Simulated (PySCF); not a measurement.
Gas-phase reaction: GaH2Cl + H2 ⇌ GaH3 + HCl

Method: PySCF energies plus ideal-gas RRHO corrections (1 bar). † marks an energy on the PBE0/def2-TZVP geometry and frequencies; other levels use their own. CCSD(T) freezes the core. 6-31G* has spherical d functions here. All species are closed-shell singlets. B3LYP is the form with VWN-RPA correlation. Ga: all electrons, no relativistic terms. GaH2Cl, GaH3: computed as isolated molecules; such fragments, hydroxides, amides, oligomers or adducts are transient or little studied in the gas. CCSD(T) isn't extrapolated to the basis-set limit.

B3LYP/def2-TZVP† gives ΔH°(298 K) = 115 kJ.

Problem. What do CCSD(T)/def2-TZVPP†, HF/6-31G*, PBE/def2-TZVP† give?

Solution. CCSD(T)/def2-TZVPP†: 112 kJ; HF/6-31G*: 117 kJ; PBE/def2-TZVP†: 115 kJ. For scale, ΔH°(298 K) is 115 kJ at this level, 116 kJ at ωB97M-V/def2-TZVP†, and runs from 111 to 157 kJ over the 20 levels computed.
